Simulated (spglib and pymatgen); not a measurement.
Space group C2/m (No. 12); a = 12.0292 Å, b = 4.0163 Å, c = 6.5979 Å, α = 90.00°, β = 107.12°, γ = 90.00°

```csv
atom,site,symmetry,x,y,z
Li,4i,m,0.0571,0.0000,0.3493
Ti,4i,m,0.2106,0.5000,0.2854
Ti,4i,m,0.3865,0.0000,0.2911
O,4i,m,0.1492,0.5000,0.0007
O,4i,m,0.2268,0.0000,0.3437
O,4i,m,0.1146,0.0000,0.6735
O,4i,m,0.0603,0.5000,0.3584
```

Q: Do the factor-group analysis of the Γ-point phonons.

A: Point group 2/m, 14 atoms in the primitive cell, 42 modes. Γ = 14Ag + 7Bg + 7Au + 14Bu. Acoustic: Au + 2Bu. IR active: 6Au + 12Bu. Raman active: 14Ag + 7Bg. Silent: none. (Labels as in phonopy's character tables, standard setting.)

Structure: Materials Project mp-1104112, relaxed with DFT. Analysis: spglib and pymatgen, 0.01 Å.
